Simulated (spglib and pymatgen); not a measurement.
# TmPt structure problem

An unreduced description of a crystal follows.

```xyz
8
Lattice="-1.4121 -1.1456 -6.6016 3.9501 -3.7737 -0.1901 -0.4174 -8.0724 -5.6123" Properties=species:S:1:pos:R:3 pbc="T T T"
Pt     1.4004    -4.0526    -5.9316
Pt     1.3679    -2.7743    -2.5953
Pt     1.3141    -7.9895    -8.1653
Pt     1.2817    -6.7111    -4.8289
Tm    -0.7106    -2.3816    -6.7542
Tm     3.3926    -8.3822    -4.0064
Tm    -0.4055    -6.0010    -7.1584
Tm     3.0876    -4.7628    -3.6021
```

### Question
Reduce this cell to its standard setting and name the space group.

### Answer
Orthorhombic, point group mmm, Pearson symbol oP8; the primitive cell holds 8 atoms. Sites, in one of the equivalent choices of origin:

Space group Pnma (No. 62); a = 6.847 Å, b = 4.480 Å, c = 5.466 Å, α = 90.00°, β = 90.00°, γ = 90.00°

```
atom  site  symmetry       x       y       z
----  ----  --------  ------  ------  ------
Tm      4c       .m.  0.1819  0.2500  0.1414
Pt      4c       .m.  0.0434  0.2500  0.6565
```

The structure is the DFT-relaxed one (GGA, GGA+U or r2SCAN) of Materials Project entry mp-1025409. Worked out with spglib and pymatgen to 0.01 Å.
